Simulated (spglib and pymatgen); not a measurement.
```
CELL_PARAMETERS angstrom
     -2.20642     3.12918     6.82019
      2.20642    -3.12918     6.82019
      2.20642     3.12918    -6.82019
ATOMIC_POSITIONS crystal
  Tb 0.63724 0.88724 0.75000
  Tb 0.36276 0.11276 0.25000
  Al 0.00000 0.50000 0.50000
  Al 0.50000 0.50000 0.00000
  Al 0.86340 0.11340 0.75000
  Al 0.13660 0.88660 0.25000
  Al 0.16106 0.69826 0.46280
  Al 0.83894 0.30174 0.53720
  Al 0.73546 0.69826 0.03720
  Al 0.26454 0.30174 0.96280
```

Question: Convert this structure to an XYZ file.

Answer: 
```xyz
10
Lattice="-2.2064 3.1292 6.8202 2.2064 -3.1292 6.8202 2.2064 3.1292 -6.8202" Properties=species:S:1:pos:R:3 pbc="T T T"
Tb     2.2064     1.5646     5.2821
Tb     0.0000     1.5646     1.5381
Al     2.2064     0.0000     0.0000
Al     0.0000     0.0000     6.8202
Al     0.0000     4.6938     1.5468
Al     2.2064    -1.5646     5.2734
Al     2.2064    -0.2328     2.7043
Al     0.0000     3.3620     4.1158
Al     0.0000     0.2328     9.5245
Al     2.2064     2.8964    -2.7043
```

Coordinates from mp-1079618 of the Materials Project (computed, not measured). Analysis: spglib and pymatgen, 0.01 Å.
